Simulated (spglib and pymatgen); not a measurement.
K₂BiF₅ structure problem

Space group Pnma (No. 62); a = 11.2107 Å, b = 7.4698 Å, c = 6.5906 Å, α = 90.00°, β = 90.00°, γ = 90.00°

| atom | site | symmetry | x | y | z |
|---|---|---|---|---|---|
| K | 8d | 1 | 0.1691 | 0.0013 | 0.5047 |
| Bi | 4c | .m. | 0.0430 | 0.2500 | 0.0648 |
| F | 4c | .m. | 0.2190 | 0.2500 | 0.2237 |
| F | 8d | 1 | 0.0951 | 0.5446 | 0.1128 |
| F | 4c | .m. | 0.1708 | 0.2500 | 0.8089 |
| F | 4c | .m. | 0.4926 | 0.2500 | 0.0989 |

Primitive lattice vectors (Å):
```
11.2107   0.0000   0.0000
 0.0000   7.4698   0.0000
 0.0000   0.0000   6.5906
```

Problem. Compute the reciprocal basis b1, b2, b3 (a_i·b_j = 2π δ_ij).

Solution. rows in 1/Å:
```
0.5605  0.0000  0.0000
0.0000  0.8411  0.0000
0.0000  0.0000  0.9534
```

Zone volume 0.4494 Å⁻³.

Problem. Reduce the Γ-centred 4×6×7 Monkhorst–Pack mesh by symmetry and time reversal: how many points are left?

Solution. 48 of 168.

Structure: Materials Project mp-561290, relaxed with DFT. Worked out with spglib and pymatgen to 0.01 Å.
